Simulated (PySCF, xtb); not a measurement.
C₄H₆ClF, SMILES C=C(Cl)[C@H](C)F.

GFN2-xTB run with xtb 6.7.1 at its own geometry gives an orbital gap of 4.83 eV and a dipole moment of 0.92 D.

Geometry optimised at ωB97X-D3(BJ)/def2-SVP. The structure was generated by enumeration; whether it is a known compound was not checked. Other conformers were not sampled.

**Question.** What does PBE/def2-TZVP run with PySCF give? (The exact figures need the calculation; the answer reports its results.)

**Answer.** gap 5.10 eV (levels -6.36 and -1.26 eV), dipole 0.60 D.
